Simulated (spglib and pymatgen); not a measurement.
**Sr3WN3 structure problem**

```
CELL_PARAMETERS angstrom
      7.95244     0.00000     0.00000
     -3.97622     6.88702     0.00000
      0.00000     0.00000     5.34463
ATOMIC_POSITIONS crystal
  Sr 0.90426 0.65005 0.25000
  Sr 0.09574 0.34995 0.75000
  Sr 0.25421 0.90426 0.75000
  Sr 0.74579 0.09574 0.25000
  Sr 0.34995 0.25421 0.25000
  Sr 0.65005 0.74579 0.75000
  W  0.66667 0.33333 0.75000
  W  0.33333 0.66667 0.25000
  N  0.88388 0.58054 0.75000
  N  0.11612 0.41946 0.25000
  N  0.30334 0.88388 0.25000
  N  0.69666 0.11612 0.75000
  N  0.41946 0.30334 0.75000
  N  0.58054 0.69666 0.25000
```

Q: Convert this structure to an XYZ file.

A: 
```xyz
14
Lattice="7.9524 0.0000 0.0000 -3.9762 6.8870 0.0000 0.0000 0.0000 5.3446" Properties=species:S:1:pos:R:3 pbc="T T T"
Sr     4.6063     4.4769     1.3362
Sr    -0.6301     2.4101     4.0085
Sr    -1.5740     6.2277     4.0085
Sr     5.5502     0.6594     1.3362
Sr     1.7722     1.7507     1.3362
Sr     2.2041     5.1363     4.0085
W      3.9762     2.2957     4.0085
W      0.0000     4.5913     1.3362
N      4.7207     3.9982     4.0085
N     -0.7444     2.8888     1.3362
N     -1.1022     6.0873     1.3362
N      5.0784     0.7997     4.0085
N      2.1296     2.0891     4.0085
N      1.8466     4.7979     1.3362
```

The structure is the DFT-relaxed one (GGA, GGA+U or r2SCAN) of Materials Project entry mp-1029655. Worked out with spglib and pymatgen to 0.01 Å.
